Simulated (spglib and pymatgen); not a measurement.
## Ta$_{3}$AlCr$_{8}$ in P3m1

Space group P3m1 (No. 156); a = 4.864 Å, b = 4.864 Å, c = 7.991 Å, α = 90.00°, β = 90.00°, γ = 120.00°

```tsv
atom	site	symmetry	x	y	z
Ta	1a	3m.	0.0000	0.0000	0.4413
Ta	1a	3m.	0.0000	0.0000	0.0609
Ta	1b	3m.	0.3333	0.6667	0.9367
Al	1b	3m.	0.3333	0.6667	0.5634
Cr	1c	3m.	0.6667	0.3333	0.4998
Cr	1c	3m.	0.6667	0.3333	0.9991
Cr	3d	.m.	0.3281	0.1641	0.7483
Cr	3d	.m.	0.0078	0.5039	0.2513
```

The cell is strained by -3 % along [010]; perpendicular directions and fractional coordinates are kept.

Which space group has the crystal after this change?

Monoclinic, point group m (order 2, from 6), Pearson symbol mS24. Geometry alone; nothing is said of energy. Sites in one of the equivalent settings:

Space group Cm (No. 8); a = 8.425 Å, b = 4.718 Å, c = 7.991 Å, α = β = γ = 90.00°

| atom | site | symmetry | x | y | z |
|---|---|---|---|---|---|
| Ta | 2a | m | 0.0000 | 0.0000 | 0.5587 |
| Ta | 2a | m | 0.0000 | 0.0000 | 0.9391 |
| Ta | 2a | m | 0.3333 | 0.0000 | 0.0633 |
| Al | 2a | m | 0.3333 | 0.0000 | 0.4366 |
| Cr | 2a | m | 0.1667 | 0.5000 | 0.5002 |
| Cr | 2a | m | 0.1667 | 0.5000 | 0.0009 |
| Cr | 4b | 1 | 0.0820 | 0.2461 | 0.2517 |
| Cr | 2a | m | 0.3359 | 0.5000 | 0.2517 |
| Cr | 4b | 1 | 0.2520 | 0.2441 | 0.7487 |
| Cr | 2a | m | 0.4961 | 0.0000 | 0.7487 |

Coordinates from mp-1218061 of the Materials Project (computed, not measured). Analysis: spglib and pymatgen, 0.01 Å.
